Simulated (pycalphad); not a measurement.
All values are pycalphad results on the COST 507 light-alloy database (1999) (1 atm), not direct measurements. The database dates from 1999; later assessments differ in places, in temperatures and in the compounds included. Phase fractions are per mole of atoms.

**Question.** Give the equilibrium state of Zn-32.4Sn (at.%) at 420 K.

**Answer.** HCP_ZN, fraction 0.675, with 0.01 Sn at.%; BCT_A5, fraction 0.325, with 99.57 Sn at.%.

**Question.** Give the equilibrium state of Zn-32.4Sn (at.%) at 560 K.

**Answer.** 
```
T = 560.00 K, P = 101325 Pa, N = 1 mol of atoms
G = -28212 J/mol, H = 11972 J/mol, S = 71.76 J/(mol K)  (SER reference)
chemical potentials (J/mol): Zn -25697, Sn -33461
phase             fraction      x(Zn)      x(Sn)
HCP_ZN              0.5163     0.9987     0.0013
LIQUID              0.4837     0.3316     0.6684
```

HCP_ZN is hcp (Zn); BCT_A5 is bct (Sn).
